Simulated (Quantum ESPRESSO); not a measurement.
**Magnetic state of Mn3IrN from several starts**

A self-consistent run ends on one state, which hangs on the start. Several orders of Mn3IrN are started in Quantum ESPRESSO and their energies compared.

Method: PBE; plane waves with GBRV 1.5 PBE potentials, no spin-orbit coupling, in Quantum ESPRESSO 7.5.

## Step 1: The starting structure

It takes space group Pm-3m (No. 221, cubic). Conventional cell: a = 3.913 Å, b = 3.913 Å, c = 3.913 Å, α = 90.00°, β = 90.00°, γ = 90.00°. Mn has 2 N at 1.96 Å nearest. Ir has 12 Mn at 2.77 Å nearest. Nearest to N lie 6 Mn at 1.96 Å. Farther neighbours and most contacts between anions are not listed.

As a file:

```cif
data_structure
_symmetry_space_group_name_H-M 'Pm-3m'
_symmetry_Int_Tables_number 221
_cell_length_a 3.9130
_cell_length_b 3.9130
_cell_length_c 3.9130
_cell_angle_alpha 90.000
_cell_angle_beta 90.000
_cell_angle_gamma 90.000
_cell_volume 59.91
loop_
_atom_site_label
_atom_site_type_symbol
_atom_site_symmetry_multiplicity
_atom_site_Wyckoff_symbol
_atom_site_fract_x
_atom_site_fract_y
_atom_site_fract_z
_atom_site_occupancy
Mn1 Mn 3 c 0.00000 0.50000 0.50000 1
Ir1 Ir 1 a 0.00000 0.00000 0.00000 1
N1 N 1 b 0.50000 0.50000 0.50000 1
```

The cell comes from the Crystallography Open Database.

## Step 2: Run 1 (ferro +++)

The signs are those of the starting moments on the seeded atoms, the atoms that are given a moment.

ASE passes magmoms on as starting_magnetization. pw.x reads values of 1 or more as Bohr magnetons; where all are smaller, it reads them as fractions of the valence charge.

File pw.py:

```python
from ase import Atoms
from ase.calculators.espresso import Espresso, EspressoProfile

atoms = Atoms(['Mn', 'Mn', 'Mn', 'Ir', 'N'],
    cell=[[3.913, 0.0, 0.0],
         [0.0, 3.913, 0.0],
         [0.0, 0.0, 3.913]],
    scaled_positions=[[0.0, 0.5, 0.5],
         [0.5, 0.0, 0.5],
         [0.5, 0.5, 0.0],
         [0.0, 0.0, 0.0],
         [0.5, 0.5, 0.5]],
    pbc=True,
    magmoms=[3.5, 3.5, 3.5, 0.0, 0.0])
input_data = {
    'control': {'calculation': 'scf', 'prefix': 'pwscf', 'outdir': './tmp', 'disk_io': 'nowf', 'tprnfor': True, 'tstress': True},
    'system': {'ecutwfc': 40.0, 'ecutrho': 280.0, 'nbnd': 48, 'occupations': 'smearing', 'smearing': 'fd', 'degauss': 0.00367493, 'nspin': 2},
    'electrons': {'conv_thr': 1e-08, 'electron_maxstep': 150, 'mixing_beta': 0.3},
}
atoms.calc = Espresso(
    profile=EspressoProfile(command='mpirun -n 2 pw.x -nk 2', pseudo_dir='pseudo'),
    pseudopotentials={'Ir': 'ir_pbe_v1.2.uspp.F.UPF', 'Mn': 'mn_pbe_v1.5.uspp.F.UPF', 'N': 'n_pbe_v1.2.uspp.F.UPF'},
    input_data=input_data,
    kpts=(8, 8, 8),
    koffset=(0, 0, 0))
atoms.get_potential_energy()
energy = atoms.calc.results['free_energy']
print(f'free energy: {energy:.6f} eV')
print('site moments (muB):', atoms.get_magnetic_moments().round(3))
```

File espresso.pwi:

```
&CONTROL
   calculation      = 'scf'
   tstress          = .true.
   tprnfor          = .true.
   outdir           = './tmp'
   prefix           = 'pwscf'
   disk_io          = 'nowf'
   pseudo_dir       = 'pseudo'
/
&SYSTEM
   nbnd             = 48
   ecutwfc          = 40.0
   ecutrho          = 280.0
   occupations      = 'smearing'
   degauss          = 0.00367493
   smearing         = 'fd'
   nspin            = 2
   starting_magnetization(1) = 3.5
   starting_magnetization(2) = 0.0
   starting_magnetization(3) = 0.0
   ntyp             = 3
   nat              = 5
   ibrav            = 0
/
&ELECTRONS
   electron_maxstep = 150
   conv_thr         = 1e-08
   mixing_beta      = 0.3
/
&IONS
/
&CELL
/
&FCP
/
&RISM
/
ATOMIC_SPECIES
Mn  54.938044 mn_pbe_v1.5.uspp.F.UPF
Ir  192.217 ir_pbe_v1.2.uspp.F.UPF
N  14.007 n_pbe_v1.2.uspp.F.UPF

K_POINTS automatic
8 8 8  0 0 0

CELL_PARAMETERS angstrom
3.91300000000000 0.00000000000000 0.00000000000000
0.00000000000000 3.91300000000000 0.00000000000000
0.00000000000000 0.00000000000000 3.91300000000000

ATOMIC_POSITIONS angstrom
Mn  0.0000000000 1.9565000000 1.9565000000  
Mn  1.9565000000 0.0000000000 1.9565000000  
Mn  1.9565000000 1.9565000000 0.0000000000  
Ir  0.0000000000 0.0000000000 0.0000000000  
N  1.9565000000 1.9565000000 1.9565000000
```

The run is started by

```console
$ OMP_NUM_THREADS=1 python3 pw.py > pw.log
```

Log:

```text
free energy: -11368.876733 eV
site moments (muB): [ 2.54   2.54   2.54   0.262 -0.072]

--- espresso.pwo ---
Program PWSCF v.7.5 starts

Warning: card &CELL ignored
Warning: card &FCP ignored
Warning: card &RISM ignored

     Message from routine setup:
     using ibrav=0 with symmetry is DISCOURAGED, use correct ibrav instead

     K-points division:     npool     =       2
     Subspace diagonalization in iterative solution of the eigenvalue problem:

     G-vector sticks info
     --------------------
     sticks:   dense  smooth     PW     G-vecs:    dense   smooth      PW
     Sum        1209     697    221                31919    13805    2469

     Using Slab Decomposition

     bravais-lattice index     =            0
     lattice parameter (alat)  =       7.3945  a.u.
     unit-cell volume          =     404.3209 (a.u.)^3
     number of atoms/cell      =            5
     number of atomic types    =            3
     number of electrons       =        65.00
     number of Kohn-Sham states=           48
     kinetic-energy cutoff     =      40.0000  Ry
     charge density cutoff     =     280.0000  Ry
     scf convergence threshold =      1.0E-08
     mixing beta               =       0.3000
     number of iterations used =            8  plain     mixing
     Exchange-correlation= SLA  PW   PBE  PBE
                           (   1   4   3   4   0   0   0)

     celldm(1)=   7.394498  celldm(2)=   0.000000  celldm(3)=   0.000000
     celldm(4)=   0.000000  celldm(5)=   0.000000  celldm(6)=   0.000000

     crystal axes: (cart. coord. in units of alat)
               a(1) = (   1.000000   0.000000   0.000000 )
               a(2) = (   0.000000   1.000000   0.000000 )
               a(3) = (   0.000000   0.000000   1.000000 )

     reciprocal axes: (cart. coord. in units 2 pi/alat)
               b(1) = (  1.000000  0.000000  0.000000 )
               b(2) = (  0.000000  1.000000  0.000000 )
               b(3) = (  0.000000  0.000000  1.000000 )

     PseudoPot. # 1 for Mn read from file:
     mn_pbe_v1.5.uspp.F.UPF
     Pseudo is Ultrasoft + core correction, Zval = 15.0
     Generated by new atomic code, or converted to UPF format
     Using radial grid of  859 points,  6 beta functions with:
                l(1) =   0
                l(2) =   0
                l(3) =   1
                l(4) =   1
                l(5) =   2
                l(6) =   2
     Q(r) pseudized with  8 coefficients,  rinner =    0.950   0.950   0.950
                                                       0.950   0.950

     PseudoPot. # 2 for Ir read from file:
     ir_pbe_v1.2.uspp.F.UPF
     Pseudo is Ultrasoft + core correction, Zval = 15.0
     Generated by new atomic code, or converted to UPF format
     Using radial grid of  983 points,  7 beta functions with:
                l(1) =   0
                l(2) =   0
                l(3) =   1
                l(4) =   1
                l(5) =   1
                l(6) =   2
                l(7) =   2
     Q(r) pseudized with  8 coefficients,  rinner =    1.400   1.400   1.400
                                                       1.400   1.400

     PseudoPot. # 3 for N  read from file:
     n_pbe_v1.2.uspp.F.UPF
     Pseudo is Ultrasoft + core correction, Zval =  5.0
     Generated by new atomic code, or converted to UPF format
     Using radial grid of  729 points,  4 beta functions with:
                l(1) =   0
                l(2) =   0
                l(3) =   1
                l(4) =   1
     Q(r) pseudized with  8 coefficients,  rinner =    0.900   0.900   0.900

     atomic species   valence    mass     pseudopotential
     Mn               15.00    54.93804     Mn( 1.00)
     Ir               15.00   192.21700     Ir( 1.00)
     N                 5.00    14.00700     N ( 1.00)

     Starting magnetic structure
     atomic species   magnetization
     Mn              0.233
     Ir              0.000
     N               0.000

     48 Sym. Ops., with inversion, found

   Cartesian axes

     site n.     atom                  positions (alat units)
         1        Mn     tau(   1) = (   0.0000000   0.5000000   0.5000000  )
         2        Mn     tau(   2) = (   0.5000000   0.0000000   0.5000000  )
         3        Mn     tau(   3) = (   0.5000000   0.5000000   0.0000000  )
         4        Ir     tau(   4) = (   0.0000000   0.0000000   0.0000000  )
         5        N      tau(   5) = (   0.5000000   0.5000000   0.5000000  )

     number of k points=    35  Fermi-Dirac smearing, width (Ry)=  0.0037
                       cart. coord. in units 2pi/alat
        k(    1) = (   0.0000000   0.0000000   0.0000000), wk =   0.0019531
        k(    2) = (   0.0000000   0.0000000   0.1250000), wk =   0.0117188
        k(    3) = (   0.0000000   0.0000000   0.2500000), wk =   0.0117188
        k(    4) = (   0.0000000   0.0000000   0.3750000), wk =   0.0117188
        k(    5) = (   0.0000000   0.0000000  -0.5000000), wk =   0.0058594
        [... 30 further k-points ...]

     Dense  grid:    31919 G-vectors     FFT dimensions: (  40,  40,  40)

     Smooth grid:    13805 G-vectors     FFT dimensions: (  30,  30,  30)

     Check: negative core charge=   -0.000050
     Generating pointlists ...
     new r_m :   0.2063 (alat units)  1.5251 (a.u.) for type    1
     new r_m :   0.2917 (alat units)  2.1568 (a.u.) for type    2
     new r_m :   0.2063 (alat units)  1.5251 (a.u.) for type    3

     Initial potential from superposition of free atoms

     starting charge      62.9997, renormalised to      65.0000

     negative rho (up, down):  1.908E-01 1.911E-01
     Starting wfcs are   55 randomized atomic wfcs

     Self-consistent Calculation

     iteration #  1     ecut=    40.00 Ry     beta= 0.30
     Davidson diagonalization with overlap
     ethr =  1.00E-02,  avg # of iterations =  2.6

     negative rho (up, down):  1.734E-01 1.732E-01

     total energy              =    -834.66631651 Ry
     estimated scf accuracy    <       5.12746408 Ry

     total magnetization       =     6.46 Bohr mag/cell
     absolute magnetization    =     6.73 Bohr mag/cell

     iteration #  2     ecut=    40.00 Ry     beta= 0.30
     Davidson diagonalization with overlap
     ethr =  7.89E-03,  avg # of iterations =  2.0

     negative rho (up, down):  1.687E-01 1.662E-01

     total energy              =    -835.45705461 Ry
     estimated scf accuracy    <       0.51547572 Ry

     total magnetization       =     8.22 Bohr mag/cell
     absolute magnetization    =     8.64 Bohr mag/cell

     iteration #  3     ecut=    40.00 Ry     beta= 0.30
     Davidson diagonalization with overlap
     ethr =  7.93E-04,  avg # of iterations =  2.0

     negative rho (up, down):  1.703E-01 1.659E-01

     total energy              =    -835.51834770 Ry
     estimated scf accuracy    <       0.52675574 Ry

     total magnetization       =     8.58 Bohr mag/cell
     absolute magnetization    =     8.95 Bohr mag/cell

     [... further iterations left out ...]

     iteration # 12     ecut=    40.00 Ry     beta= 0.30
     Davidson diagonalization with overlap
     ethr =  2.67E-08,  avg # of iterations =  1.0

     negative rho (up, down):  1.706E-01 1.534E-01

     total energy              =    -835.59710036 Ry
     estimated scf accuracy    <       0.00000095 Ry

     total magnetization       =     8.84 Bohr mag/cell
     absolute magnetization    =     9.27 Bohr mag/cell

     iteration # 13     ecut=    40.00 Ry     beta= 0.30
     Davidson diagonalization with overlap
     ethr =  1.47E-09,  avg # of iterations =  2.2

     negative rho (up, down):  1.706E-01 1.534E-01

     total energy              =    -835.59710064 Ry
     estimated scf accuracy    <       0.00000021 Ry

     total magnetization       =     8.85 Bohr mag/cell
     absolute magnetization    =     9.28 Bohr mag/cell

     iteration # 14     ecut=    40.00 Ry     beta= 0.30
     Davidson diagonalization with overlap
     ethr =  3.16E-10,  avg # of iterations =  1.6

     negative rho (up, down):  1.706E-01 1.534E-01

     total energy              =    -835.59710072 Ry
     estimated scf accuracy    <       0.00000002 Ry

     total magnetization       =     8.85 Bohr mag/cell
     absolute magnetization    =     9.28 Bohr mag/cell

     iteration # 15     ecut=    40.00 Ry     beta= 0.30
     Davidson diagonalization with overlap
     ethr =  3.54E-11,  avg # of iterations =  1.9

     negative rho (up, down):  1.706E-01 1.534E-01

     Magnetic moment per site  (integrated on atomic sphere of radius R)
     atom   1 (R=0.206)  charge= 12.0021  magn=  2.5400
     atom   2 (R=0.206)  charge= 12.0021  magn=  2.5400
     atom   3 (R=0.206)  charge= 12.0021  magn=  2.5400
     atom   4 (R=0.292)  charge= 12.9159  magn=  0.2617
     atom   5 (R=0.206)  charge=  4.3264  magn= -0.0716

     End of self-consistent calculation

     [... lines left out ...]
     the Fermi energy is    17.6150 ev

!    total energy              =    -835.59710077 Ry
     estimated scf accuracy    <          2.4E-09 Ry
     smearing contrib. (-TS)   =      -0.00313126 Ry
     internal energy E=F+TS    =    -835.59396951 Ry

     The total energy is F=E-TS. E is the sum of the following terms:
     one-electron contribution =    -300.41307385 Ry
     hartree contribution      =     190.19212502 Ry
     xc contribution           =    -135.64156840 Ry
     ewald contribution        =    -589.73145228 Ry

     total magnetization       =     8.85 Bohr mag/cell
     absolute magnetization    =     9.28 Bohr mag/cell

     convergence has been achieved in  15 iterations

     negative rho (up, down):  1.706E-01 1.534E-01

     Forces acting on atoms (cartesian axes, Ry/au):

     atom    1 type  1   force =     0.00000000    0.00000000    0.00000000
     atom    2 type  1   force =     0.00000000    0.00000000    0.00000000
     atom    3 type  1   force =     0.00000000    0.00000000    0.00000000
     atom    4 type  2   force =     0.00000000    0.00000000    0.00000000
     atom    5 type  3   force =     0.00000000    0.00000000    0.00000000

     Total force =     0.000000     Total SCF correction =     0.000000

     Computing stress (Cartesian axis) and pressure

     negative rho (up, down):  1.706E-01 1.534E-01
          total   stress  (Ry/bohr**3)                   (kbar)     P=      -30.68
  -0.00020857   0.00000000   0.00000000          -30.68        0.00        0.00
   0.00000000  -0.00020857   0.00000000            0.00      -30.68        0.00
   0.00000000   0.00000000  -0.00020857            0.00        0.00      -30.68

=------------------------------------------------------------------------------=
   JOB DONE.
=------------------------------------------------------------------------------=
```

It took 31 s on 2 MPI ranks of AMD EPYC 9R45, shared host; peak memory 0.4 GiB; 62 s of CPU time.

Spin moment in the atom's sphere by atom:

```
atom  spin moment in the atom's sphere (μB)
 Mn1                                   2.54
 Mn2                                   2.54
 Mn3                                   2.54
 Ir4                                   0.26
  N5                                  -0.07
```

Read from the output:

- smearing term TS: 0.04260 eV
- pressure: -3.068 GPa
- magnetization: 8.846 μB
- absolute magnetization: 9.276 μB
- final state: ferromagnetic

(Continued in part 2 of 2.)

[Logs and program files are shortened in this print: banners, set-up blocks, solver, clock and traceback lines can be left out without a mark of their own.]

[Logs are printed without paths, hosts, clocks, repeated set-up lines and the standing remarks that a program may print on its own settings, such as how far it seeks lower states.]

[Hosts, paths, dates, database ids (printed as entryN), source tags and the programs' standing remarks are cut or masked in the printed files.]

[Where a cell is said to come from a database of computed structures, the database is the Materials Project.]
